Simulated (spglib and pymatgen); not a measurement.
**TbCd3: a form to analyse**

A powder of TbCd$_{3}$ is hexagonal.

Simulated powder pattern, Cu Kα, λ = 1.54184 Å (kinematic, ideal powder, no thermal factors, no anomalous dispersion; the 18 strongest lines at most, above 1 %, up to 2θ = 90°):

| 2θ (°) | I/Imax (%) |
|---|---|
| 23.55 | 2.8 |
| 26.74 | 1.1 |
| 30.97 | 25 |
| 35.93 | 100 |
| 35.96 | 22 |
| 48.17 | 14 |
| 55.09 | 19 |
| 64.55 | 2.8 |
| 64.61 | 17 |
| 67.54 | 15 |
| 67.56 | 20 |
| 76.17 | 3.5 |
| 76.24 | 2.4 |
| 84.53 | 2.7 |
| 89.89 | 2.4 |
| 89.95 | 7.1 |

Task: Index the lines and give the lattice centring and cell parameters.

Result: Centring P, a = 6.6679 Å, b = 6.6679 Å, c = 4.9953 Å, α = 90.00°, β = 90.00°, γ = 120.00°. Lines: 23.55° (1 0 -1 1), 26.74° (1 1 -2 0), 30.97° (2 0 -2 0), 35.93° (2 0 -2 1), 35.96° (0002), 48.17° (2 0 -2 2), 55.09° (2 2 -4 0), 64.55° (4 0 -4 0), 64.61° (2 0 -2 3), 67.54° (4 0 -4 1), 67.56° (2 2 -4 2), 76.17° (4 0 -4 2), 76.24° (0004), 84.53° (2 0 -2 4), 89.89° (4 2 -6 0), 89.95° (4 0 -4 3). The structure behind the pattern has space group P6₃/mmc (No. 194); the lines alone need not fix it.

Structure: Materials Project mp-30498, relaxed with DFT. Analysis: spglib and pymatgen, 0.01 Å.
